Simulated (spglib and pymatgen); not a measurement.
```
CELL_PARAMETERS angstrom
     -2.09938     2.09938     5.24226
      2.09938    -2.09938     5.24226
      2.09938     2.09938    -5.24226
ATOMIC_POSITIONS crystal
  Ce 0.00000 0.00000 0.00000
  Ga 0.61830 0.61830 0.00000
  Ga 0.38170 0.38170 0.00000
  Ga 0.75000 0.25000 0.50000
  Cu 0.25000 0.75000 0.50000
```

Task: Give the reciprocal lattice vectors (with 2π) and the volume of the Brillouin zone.

Result: rows in 1/Å:
```
0.0000  1.4964  0.5993
1.4964  0.0000  0.5993
1.4964  1.4964  0.0000
```

Zone volume 2.684 Å⁻³.

Task: Reduce the Γ-centred 16×16×16 Monkhorst–Pack mesh by symmetry and time reversal: how many points are left?

Result: 349 of 4096.

Task: Which high-symmetry points and path would a band plot use?

Result: Several could match; the one computed here: the path of Hinuma et al. (seekpath, lattice type tI2): Γ–X, X–P, P–N, N–Γ, Γ–M, M–S, S_0–Γ, X–R, G–M.

| point | k1 | k2 | k3 |
|---|---|---|---|
| Γ | 0.0000 | 0.0000 | 0.0000 |
| X | 0.0000 | 0.0000 | 0.5000 |
| P | 0.2500 | 0.2500 | 0.2500 |
| N | 0.0000 | 0.5000 | 0.0000 |
| M | 0.5000 | 0.5000 | -0.5000 |
| S | 0.2901 | 0.7099 | -0.2901 |
| S_0 | -0.2901 | 0.2901 | 0.2901 |
| R | -0.0802 | 0.0802 | 0.5000 |
| G | 0.5000 | 0.5000 | -0.0802 |

The structure is the DFT-relaxed one (GGA, GGA+U or r2SCAN) of Materials Project entry mp-1226613. Analysis: spglib and pymatgen, 0.01 Å.
